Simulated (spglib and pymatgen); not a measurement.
# MnHO₂ in Pmn2₁

Space group Pmn2₁ (No. 31); a = 2.8930 Å, b = 4.4405 Å, c = 5.2371 Å, α = β = γ = 90.00°

```json
[
 {"atom": "Mn", "site": "2a", "symmetry": "m..", "x": "0.0000", "y": "0.7725", "z": "0.0121"},
 {"atom": "H", "site": "2a", "symmetry": "m..", "x": "0.5000", "y": "0.3109", "z": "0.0280"},
 {"atom": "O", "site": "2a", "symmetry": "m..", "x": "0.0000", "y": "0.4963", "z": "0.6341"},
 {"atom": "O", "site": "2a", "symmetry": "m..", "x": "0.0000", "y": "0.9924", "z": "0.3796"}
]
```

The cell is strained by -2 % along [010]; perpendicular directions and fractional coordinates are kept.

### Question
Which space group has the crystal after this change?

### Answer
Orthorhombic, point group mm2 (order 4, from 4), Pearson symbol oP8. Geometry alone; nothing is said of energy. Sites in one of the equivalent settings:

Space group Pmn2₁ (No. 31); a = 2.8930 Å, b = 4.3517 Å, c = 5.2371 Å, α = 90.00°, β = 90.00°, γ = 90.00°

```csv
atom,site,symmetry,x,y,z
Mn,2a,m..,0.0000,0.7725,0.0121
H,2a,m..,0.5000,0.3109,0.0280
O,2a,m..,0.0000,0.4963,0.6341
O,2a,m..,0.0000,0.9924,0.3796
```

Coordinates from mp-626068 of the Materials Project (computed, not measured). Worked out with spglib and pymatgen to 0.01 Å.
